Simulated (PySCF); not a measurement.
Gas-phase reaction: 2 SnHCl + 2 Cl2 → SnH2Cl2 + SnCl4

Energies from PySCF, thermal terms from the rigid-rotor harmonic-oscillator model, ideal gas at 1 bar. † marks an energy on the PBE0/def2-TZVP geometry and frequencies; other levels use their own. MP2 and CCSD(T) freeze the core. All species are closed-shell singlets. Sn: scalar-relativistic def2 core potential, no spin-orbit coupling. SnHCl, SnH2Cl2: computed as isolated molecules; such fragments, hydroxides, amides, oligomers or adducts are transient or little studied in the gas. MP2 isn't extrapolated to the basis-set limit; its ΔH°(298 K) is -812.5 kJ in def2-SVP and -757.9 kJ in def2-TZVPP. CCSD(T) isn't extrapolated to the basis-set limit; its ΔH°(298 K) is -748.2 kJ in def2-SVP and -724.8 kJ in def2-TZVPP. The harmonic model lacks anharmonicity and excited electronic states, which grow with temperature; levels with a mode under 35 cm⁻¹ are left out. Soft modes under 120 cm⁻¹ make the harmonic entropy rough for SnH2Cl2, SnCl4.

ΔH° and ΔS° at 298 K: CCSD(T)/def2-SVP† -748 kJ, -311 J/K; HF/def2-TZVP† -741 kJ, -311 J/K; M06-2X/def2-TZVP† -750 kJ, -311 J/K; MP2/def2-TZVPP† -758 kJ, -311 J/K; PBE/def2-SVP -681 kJ, -309 J/K.

With the heat capacities included, give log10 K (1 bar) at 500, 800, 1600, 1800, 2000 K from CCSD(T)/def2-SVP†, HF/def2-TZVP†, M06-2X/def2-TZVP†, MP2/def2-TZVPP†, PBE/def2-SVP.


```tsv
T (K)	CCSD(T)/def2-SVP†	HF/def2-TZVP†	M06-2X/def2-TZVP†	MP2/def2-TZVPP†	PBE/def2-SVP
500	62.0	61.3	62.2	63.1	55.1
800	33.0	32.5	33.1	33.6	28.7
1600	9.1	8.9	9.2	9.4	7.0
1800	6.5	6.3	6.5	6.8	4.6
2000	4.4	4.2	4.5	4.7	2.7
```
